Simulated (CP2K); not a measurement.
**Worked example: self-consistent single point of LaHO (P1, 24 atoms in the cell) in CP2K**

Method of the run: PBEsol, GPW, DZVP-MOLOPT-SR-GTH basis, GTH-PBE potentials (GTH_POTENTIALS) (CP2K 2026.2).

Input as run:

```
&GLOBAL
  PROJECT bulk
  RUN_TYPE ENERGY_FORCE
  PRINT_LEVEL LOW
&END GLOBAL
&FORCE_EVAL
  METHOD Quickstep
  STRESS_TENSOR ANALYTICAL
  &DFT
    BASIS_SET_FILE_NAME BASIS_MOLOPT
    BASIS_SET_FILE_NAME BASIS_MOLOPT_UCL
    POTENTIAL_FILE_NAME GTH_POTENTIALS
    &QS
      METHOD GPW
      EPS_DEFAULT 1E-10
    &END QS
    &MGRID
      CUTOFF 500
      REL_CUTOFF 40
      NGRIDS 5
    &END MGRID
    &SCF
      SCF_GUESS ATOMIC
      EPS_SCF 1E-7
      MAX_SCF 100
      ADDED_MOS 23
      &DIAGONALIZATION
        ALGORITHM STANDARD
      &END DIAGONALIZATION
      &MIXING
        METHOD BROYDEN_MIXING
        ALPHA 0.2
        NBUFFER 12
      &END MIXING
      &SMEAR ON
        METHOD FERMI_DIRAC
        ELECTRONIC_TEMPERATURE [K] 232.09
      &END SMEAR
    &END SCF
    &KPOINTS
      SCHEME MONKHORST-PACK 3 3 4
      GAMMA_CENTERED T
    &END KPOINTS
    &XC
      &XC_FUNCTIONAL
        &PBE
          PARAMETRIZATION PBESOL
        &END PBE
      &END XC_FUNCTIONAL
    &END XC
    &PRINT
      &MO
        EIGENVALUES T
        OCCUPATION_NUMBERS T
        NDIGITS 8
        FILENAME mo
        &EACH
          QS_SCF 0
        &END EACH
        ADD_LAST NUMERIC
      &END MO
      &MULLIKEN OFF
      &END MULLIKEN
    &END PRINT
  &END DFT
  &SUBSYS
    &CELL
      A 8.06371000 0.00000000 0.00000000
      B 0.00000000 8.06371000 0.00000000
      C 0.00000000 0.00000000 5.70345000
      PERIODIC XYZ
    &END CELL
    &COORD
      SCALED
      La       0.25541300     0.74761900     0.49418600
      La       0.74235500     0.76051300     0.51569000
      La       0.75125800     0.24401200     0.49343000
      La       0.23020400     0.24866900     0.50668200
      La       0.49740900    -0.00314500     0.06116400
      La      -0.00047600     0.48847600     0.93056700
      La       0.48853900     0.49880800     0.00424500
      La       0.00558000     0.00703900    -0.00579900
      H        0.51515800     0.77327100     0.76242300
      H        0.73758200    -0.00106300     0.75324600
      H        0.49024000     0.21704000     0.76092300
      H        0.26730300     0.00076100     0.74694200
      H        0.00444900     0.72574700     0.27698600
      H        0.23106900     0.50779700     0.25192800
      H        0.00410300     0.26771800     0.24374800
      H        0.75443000     0.49240200     0.23691700
      O        0.26998700     0.50570000     0.74209300
      O       -0.00172000     0.77123600     0.73502600
      O        0.72953600     0.50003200     0.72653000
      O        0.02066000     0.23591000     0.76195500
      O        0.76362700     0.00585100     0.23891000
      O        0.50649800     0.74513600     0.24806600
      O        0.23538000     0.00009300     0.25302500
      O        0.50141500     0.26037800     0.26111800
    &END COORD
    &KIND La
      BASIS_SET DZVP-MOLOPT-SR-GTH-q11
      POTENTIAL GTH-PBE-q11
    &END KIND
    &KIND H
      BASIS_SET DZVP-MOLOPT-SR-GTH-q1
      POTENTIAL GTH-PBE-q1
    &END KIND
    &KIND O
      BASIS_SET DZVP-MOLOPT-SR-GTH-q6
      POTENTIAL GTH-PBE-q6
    &END KIND
  &END SUBSYS
  &PRINT
    &FORCES ON
    &END FORCES
    &STRESS_TENSOR ON
    &END STRESS_TENSOR
  &END PRINT
&END FORCE_EVAL
```

Log, with long lists cut:

```
 GLOBAL| Method name                                                        CP2K
 GLOBAL| Project name                                                       bulk
 GLOBAL| Run type                                                   ENERGY_FORCE

 TOTAL NUMBERS AND MAXIMUM NUMBERS

  Total number of            - Atomic kinds:                                   3
                             - Atoms:                                         24
                             - Shell sets:                                    24
                             - Shells:                                       128
                             - Primitive Cartesian functions:                136
                             - Cartesian basis functions:                    400
                             - Spherical basis functions:                    352

  Maximum angular momentum of- Orbital basis functions:                        3
                             - Local part of the GTH pseudopotential:          2
                             - Non-local part of the GTH pseudopotential:      3

 SCF PARAMETERS         Density guess:                                    ATOMIC
                        max_scf:                                             100
                        max_diis:                                              4
                        eps_scf:                                        1.00E-07
                        eps_diis:                                       1.00E-01
                        eps_eigval:                                     1.00E-05
                        level_shift [a.u.]:                             0.000000
                        added MOs                                        23    0
                        Mixing method:                            BROYDEN_MIXING
                                                charge density mixing in g-space
                        Smear method:                                FERMI_DIRAC
                        Electronic temperature [K]:                        232.1
                        Electronic temperature [a.u.]:                  7.35E-04
                        Accuracy threshold:                             1.00E-10
                        No outer SCF

 Extrapolation method: initial_guess

 Number of electrons:                                                        144
 Number of occupied orbitals:                                                 72
 Number of molecular orbitals:                                                95

 Number of orbital functions:                                                352
 Number of independent orbital functions:                                    352

 SCF WAVEFUNCTION OPTIMIZATION

  Step     Update method      Time    Convergence         Total energy    Change
     1 NoMix/Diag. 0.20E+00      -     1.26051297      -387.3712319319 -3.87E+02
     2 Broy./Diag. 0.20E+00      -     0.22920961      -371.6369967856  1.57E+01
     3 Broy./Diag. 0.20E+00      -     0.16938431      -382.1131877070 -1.05E+01
     4 Broy./Diag. 0.20E+00      -     0.06529125      -386.9222468134 -4.81E+00
     5 Broy./Diag. 0.20E+00      -     0.05023049      -385.0865603833  1.84E+00
     6 Broy./Diag. 0.20E+00      -     0.00979307      -386.7397776596 -1.65E+00
     7 Broy./Diag. 0.20E+00      -     0.00597934      -386.5815153749  1.58E-01
     8 Broy./Diag. 0.20E+00      -     0.00256225      -386.7622448383 -1.81E-01
     9 Broy./Diag. 0.20E+00      -     0.00039204      -386.7111780708  5.11E-02
    10 Broy./Diag. 0.20E+00      -     0.00052047      -386.7311611654 -2.00E-02
    11 Broy./Diag. 0.20E+00      -     0.00006820      -386.7184596928  1.27E-02
    12 Broy./Diag. 0.20E+00      -     0.00004615      -386.7184330284  2.67E-05
    13 Broy./Diag. 0.20E+00      -     0.00001512      -386.7163755871  2.06E-03
    14 Broy./Diag. 0.20E+00      -     0.00000884      -386.7159453541  4.30E-04
    15 Broy./Diag. 0.20E+00      -     0.00000439      -386.7159056553  3.97E-05
    16 Broy./Diag. 0.20E+00      -     0.00000104      -386.7160099405 -1.04E-04
    17 Broy./Diag. 0.20E+00      -     0.00000074      -386.7160261598 -1.62E-05
    18 Broy./Diag. 0.20E+00      -     0.00000016      -386.7160366160 -1.05E-05
    19 Broy./Diag. 0.20E+00      -     0.00000015      -386.7160420462 -5.43E-06
    20 Broy./Diag. 0.20E+00      -     9.4643E-09      -386.7160435308 -1.48E-06

  *** SCF run converged in    20 steps ***

  Electronic density on regular grids:       -144.0000000021       -0.0000000021
  Core density on regular grids:              143.9999999876       -0.0000000124
  Total charge density on r-space grids:       -0.0000000145
  Total charge density g-space grids:          -0.0000000145

  Overlap energy of the core charge distribution:               0.00000000002891
  Self energy of the core charge distribution:               -853.90047341904722
  Core Hamiltonian energy:                                    199.77037015895368
  Hartree energy:                                             332.83979433779319
  Exchange-correlation energy:                                -65.42573460850849
  Electronic entropic energy:                                  -0.00000000000000
  Fermi energy:                                                 0.29763179160860

  Total energy:                                              -386.71604353077993
  Total energy (extrapolated to T->0):                       -386.71604353077993

 ENERGY| Total FORCE_EVAL ( QS ) energy [hartree]           -386.716042876696292

 FORCES| Atomic forces [hartree/bohr]
 FORCES|   Atom     x               y               z               |f|
 FORCES|      1 -1.26450566E-02  9.67980165E-03  5.30965422E-03   1.67865555E-02
 FORCES|      2  1.88220164E-02 -1.55495496E-02 -1.44644930E-02   2.83774268E-02
 FORCES|      3 -2.60120451E-02  1.18459234E-02 -6.73697210E-03   2.93656123E-02
 FORCES|      4  5.39248830E-02 -5.56410409E-03 -2.21011417E-02   5.85432551E-02
 FORCES|      5  3.44892539E-03  1.66581056E-02 -1.36503518E-02   2.18109990E-02
 FORCES|      6 -1.29630612E-02  4.42532862E-02  2.13199744E-02   5.08029094E-02
 FORCES|      7  2.49165531E-02 -5.89791022E-03  2.50543584E-03   2.57273623E-02
 FORCES|      8 -5.96388010E-03 -3.54638240E-02  1.35798151E-02   3.84403701E-02
 FORCES|      9 -8.35648150E-03 -1.01259429E-03  1.08231657E-04   8.41830412E-03
 FORCES|     10 -3.45917126E-04  4.79866612E-03 -3.78703296E-04   4.82599952E-03
 FORCES|     11  1.81296211E-03  4.91565929E-03 -3.21187220E-03   6.14545856E-03
 FORCES|     12 -2.24486475E-04 -1.29467990E-03  6.61668951E-04   1.47118864E-03
 FORCES|     13 -1.28321403E-03 -1.47730870E-03 -8.75947201E-03   8.97537905E-03
 FORCES|     14 -1.20936278E-03 -5.12634249E-03 -4.00162292E-03   6.61475106E-03
 FORCES|     15 -3.69381412E-03  1.88937523E-03  3.29630455E-04   4.16204971E-03
 FORCES|     16  6.21556729E-03 -5.29747838E-04 -1.36981339E-03   6.38672829E-03
 FORCES|     17 -1.47751570E-02 -4.85984312E-03 -4.74531311E-03   1.62616523E-02
 FORCES|     18  4.33946219E-03 -6.22808482E-03  7.51927328E-03   1.06845423E-02
 FORCES|     19  8.47610264E-03 -6.73017919E-03  5.31104122E-03   1.20559855E-02
 FORCES|     20 -2.40504297E-02  2.24711322E-03 -1.00795495E-02   2.61738420E-02
 FORCES|     21  6.46848288E-03  2.10213575E-03  1.16139096E-02   1.34589428E-02
 FORCES|     22 -8.27548221E-03 -1.43524475E-02  1.09085826E-02   1.98361672E-02
 FORCES|     23 -4.96919212E-03  1.45897953E-03  4.80841063E-03   7.06698694E-03
 FORCES|     24 -3.33251352E-03  3.53673867E-03  4.94642295E-03   6.93406567E-03
 FORCES| Sum     3.24861424E-04 -7.00830998E-04 -5.77254183E-04
 FORCES| Total atomic force                                       9.64324336E-04

 STRESS| Analytical stress tensor [bar]
 STRESS|                        x                   y                   z
 STRESS|      x       -5.13100686756E+03   1.76526969835E+03  -2.84634140808E+03
 STRESS|      y        1.76526969835E+03   5.35481339966E+01  -8.90289022507E+02
 STRESS|      z       -2.84634140808E+03  -8.90289022507E+02  -5.79102513763E+02
 STRESS| 1/3 Trace                                            -1.88552041577E+03
```

The run converged in 20 iterations.

The starting cell comes from a database of computed structures (which also holds hypothetical and non-ambient phases and stackings), without a prior relaxation at this level. Its atoms were displaced at random from the sites of space group no. 129. Values carry the incompleteness of an atom-centred basis. The potentials were made for another functional than the one used. Forces in this geometry exceed 1 eV/Å.

Cost on one core of a shared machine: roughly 4 min.
